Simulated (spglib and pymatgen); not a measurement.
**SbPtS: one structure**

The cell below is in an arbitrary setting: basis, origin, orientation and order of atoms are not standard.

```cif
data_Pt4S4Sb4
_chemical_formula_sum 'Pt4 S4 Sb4'
_space_group_name_H-M_alt 'P 1'
_space_group_IT_number 1
_cell_length_a 6.28707
_cell_length_b 8.89126
_cell_length_c 8.89126
_cell_angle_alpha 60.000
_cell_angle_beta 45.000
_cell_angle_gamma 90.000
loop_
_space_group_symop_operation_xyz
  'x, y, z'
loop_
_atom_site_label
_atom_site_type_symbol
_atom_site_fract_x
_atom_site_fract_y
_atom_site_fract_z
_atom_site_occupancy
Pt1 Pt 0.50308 0.28281 0.64459 1
Pt2 Pt 0.47728 0.76991 0.65749 1
Pt3 Pt 0.50308 0.78281 0.13169 1
Pt4 Pt 0.50308 0.26991 0.14459 1
S1 S 0.11145 0.89118 0.64459 1
S2 S 0.65217 0.16154 0.87423 1
S3 S 0.11145 0.66154 0.14459 1
S4 S 0.11145 0.39118 0.91495 1
Sb1 Sb 0.87776 0.15749 0.38233 1
Sb2 Sb 0.35324 0.39523 0.40685 1
Sb3 Sb 0.87776 0.89523 0.14459 1
Sb4 Sb 0.87776 0.65749 0.64459 1
```

Question: Reduce this cell to its standard setting and name the space group.

Answer: Cubic, point group 23, Pearson symbol cP12; the primitive cell holds 12 atoms. Sites, in one of the equivalent choices of origin:

Space group P2₁3 (No. 198); a = b = c = 6.287 Å, α = β = γ = 90.00°

```csv
atom,site,symmetry,x,y,z
Sb,4a,.3.,0.6189,0.6189,0.6189
Pt,4a,.3.,0.9935,0.9935,0.9935
S,4a,.3.,0.3852,0.3852,0.3852
```

Coordinates from mp-1102850 of the Materials Project (computed, not measured). Worked out with spglib and pymatgen to 0.01 Å.
